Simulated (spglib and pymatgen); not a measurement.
The cell below is in an arbitrary setting: basis, origin, orientation and order of atoms are not standard.

```
CELL_PARAMETERS angstrom
      8.48225     0.00000     0.00000
      4.24113     7.34584     0.00000
      8.48225     0.00000     6.46238
ATOMIC_POSITIONS crystal
  Er 0.28761 0.75689 0.82044
  Er 0.61835 0.09023 0.57044
  Er 0.45428 0.42356 0.32044
  Er 0.11835 0.34283 0.07044
  Er 0.87095 0.34283 0.57044
  Er 0.37095 0.83763 0.07044
  Er 0.78761 0.75689 0.32044
  Er 0.12355 0.83763 0.57044
  Er 0.62355 0.09023 0.07044
  Er 0.95428 0.42356 0.82044
  Ga 0.26551 0.09023 0.57044
  Ga 0.97639 0.09023 0.07044
  Ga 0.47639 0.48479 0.57044
  Ga 0.87095 0.69567 0.57044
  Ga 0.76551 0.69567 0.07044
  Ga 0.37095 0.48479 0.07044
```

Question: Determine the space group and list the independent atoms.

Answer: Hexagonal, point group 6/mmm, Pearson symbol hP16; the primitive cell holds 16 atoms. Sites, in one of the equivalent choices of origin:

Space group P6₃/mcm (No. 193); a = 8.482 Å, b = 8.482 Å, c = 6.462 Å, α = 90.00°, β = 90.00°, γ = 120.00°

| atom | site | symmetry | x | y | z |
|---|---|---|---|---|---|
| Er | 6g | m2m | 0.2526 | 0.2526 | 0.7500 |
| Er | 4d | 3.2 | 0.3333 | 0.6667 | 0.0000 |
| Ga | 6g | m2m | 0.3946 | 0.3946 | 0.2500 |

The structure is the DFT-relaxed one (GGA, GGA+U or r2SCAN) of Materials Project entry mp-11368. Worked out with spglib and pymatgen to 0.01 Å.
